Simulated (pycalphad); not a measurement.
Effect of Fe content in Al-Mn-Fe

CALPHAD calculation (pycalphad, COST 507 light-alloy database (1999)), 1 atm. The database dates from 1999; later assessments differ in places, in temperatures and in the compounds included. Phase fractions are per mole of atoms.

```csv
alloy,liquidus (K),first solid,solidus (K),phases at 575 K
Al-1.03Mn-2.17Fe (at.%),1056,AL13FE4,927,"fcc 0.78, AL6MN 0.22"
Al-1.03Mn-6.5Fe (at.%),1221,AL13FE4,927,"fcc 0.61, AL13FE4 0.21, AL6MN 0.18"
Al-1.03Mn-8.67Fe (at.%),1274,AL13FE4,928,"fcc 0.53, AL13FE4 0.32, AL6MN 0.15"
Al-1.03Mn-26.01Fe (at.%),(withheld),(withheld),(withheld),(withheld)
```

Q: Fill in the missing entries.

A: 
- Al-1.03Mn-26.01Fe (at.%), liquidus (K): 1425
- Al-1.03Mn-26.01Fe (at.%), first solid: AL5FE2
- Al-1.03Mn-26.01Fe (at.%), solidus (K): 1384
- Al-1.03Mn-26.01Fe (at.%), phases at 575 K: AL5FE2 0.57, AL13FE4 0.43

Database names, with the compositions (at.%) that they take in these runs: AL13FE4: Al 75 Fe 21-24 Mn 0-3; AL6MN: Al 86 Fe 7-10 Mn 4-7; AL5FE2: Al 71 Fe 29.
